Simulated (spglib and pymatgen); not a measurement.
```
CELL_PARAMETERS angstrom
      4.41955     0.00000     0.00000
     -2.20978     3.82744     0.00000
      0.00000     0.00000     7.06302
ATOMIC_POSITIONS crystal
  Er 0.00000 0.00000 0.00000
  Er 0.00000 0.00000 0.50000
  Al 0.66667 0.33333 0.75000
  Al 0.33333 0.66667 0.25000
  Zn 0.66667 0.33333 0.25000
  Zn 0.33333 0.66667 0.75000
```

Question: Compute the reciprocal basis b1, b2, b3 (a_i·b_j = 2π δ_ij).

Answer: rows in 1/Å:
```
1.4217  0.8208  0.0000
0.0000  1.6416  0.0000
0.0000  0.0000  0.8896
```

Zone volume 2.076 Å⁻³.

Question: Reduce the Γ-centred 6×6×4 Monkhorst–Pack mesh by symmetry and time reversal: how many points are left?

Answer: 21 of 144.

Structure: Materials Project mp-1072798, relaxed with DFT. Worked out with spglib and pymatgen to 0.01 Å.
